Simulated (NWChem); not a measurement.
```tsv
	SMILES	formula	geometry optimised at
A	[F][Be][Cl]	BeClF	B3LYP/6-31G* (spherical d)
B	[BeH][S]C	CH4BeS	PBE-D3(BJ)/def2-SVP
C	C=[CH][AlH][Cl]	C2H4AlCl	PBE0/def2-SVP
D	[SH][Ga]([SH])[Cl]	GaH2S2Cl	PBE0/def2-SVP
```

**Question.** Rank by dipole moment, lowest first, as NWChem gives it at TPSS/def2-TZVP. Flexible species stand in one conformer each, which need not be the lowest.

**Answer.** A (0.19 D), B (1.54 D), C (1.81 D), D (2.49 D)
